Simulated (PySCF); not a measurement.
Gas-phase reaction: 2 GaH3 + F2 = 2 GaF + 6 H

Method: PySCF energies (xtb for GFN2) plus ideal-gas RRHO corrections (1 bar). † marks an energy on the PBE0/def2-TZVP geometry and frequencies; other levels use their own. MP2 freezes the core. Open shells (unrestricted): H (multiplicity 2); the rest are closed-shell singlets. GFN2 has no spin-polarisation term. Ga: all electrons, no relativistic terms. GaH3: computed as isolated molecules; such fragments, hydroxides, amides, oligomers or adducts are transient or little studied in the gas. MP2 isn't extrapolated to the basis-set limit; its ΔH°(298 K) is 450.8 kJ in def2-SVP and 487.9 kJ in def2-TZVPP. The harmonic model lacks anharmonicity and excited electronic states, which grow with temperature; levels with a mode under 35 cm⁻¹ are left out.

ΔH° and ΔS° at 298 K: GFN2-xTB 588 kJ, 503 J/K; MP2/def2-TZVPP† 488 kJ, 505 J/K; PBE/def2-TZVP† 522 kJ, 505 J/K; PBE0/def2-QZVP† 529 kJ, 505 J/K; r2SCAN/def2-TZVP† 567 kJ, 505 J/K.

Q: With the heat capacities included, give log10 K (1 bar) at 500, 600, 1000, 1400, 2500 K from GFN2-xTB, MP2/def2-TZVPP†, PBE/def2-TZVP†, PBE0/def2-QZVP†, r2SCAN/def2-TZVP†.

A: 
```tsv
T (K)	GFN2-xTB	MP2/def2-TZVPP†	PBE/def2-TZVP†	PBE0/def2-QZVP†	r2SCAN/def2-TZVP†
500	-34.7	-24.2	-27.7	-28.4	-32.4
600	-24.3	-15.4	-18.4	-18.9	-22.3
1000	-3.1	2.5	0.7	0.3	-1.7
1400	6.1	10.3	9.0	8.8	7.3
2500	16.3	19.0	18.3	18.1	17.4
```
